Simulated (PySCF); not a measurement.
Isomers of C2H2O2. All species are isolated molecules in the gas phase. One relaxed conformer stands for each flexible species; it need not be the lowest. Strings in code marks are SMILES.

The S1 excitation (TDA) from two functionals at the same geometries (r2SCAN-D4/def2-TZVP), both in PySCF: PBE-D3(BJ)/def2-TZVP and r2SCAN-D4/def2-TZVP. Excitations are Tamm–Dancoff values on a coarser integration grid. The basis has no diffuse functions, so Rydberg states are missing or too high.

```tsv
species	r2SCAN-D4/def2-TZVP (eV)
`O=C1CO1`	6.16
`O=C=CO`	3.29
`C(=O)C=O` (O–C–C–O torsion 180°)	2.53
```

### Question
What does PBE-D3(BJ)/def2-TZVP give for each?

### Answer

- `O=C1CO1`: 5.69
- `O=C=CO`: 2.94
- `C(=O)C=O` (O–C–C–O torsion 180°): 2.21
Over these rows, drawn at random from the members with no instability flagged (it was tested for open shells, ions and some series alone), PBE minus r2SCAN-D4: mean -0.38 eV, from -0.47 eV to -0.32 eV.
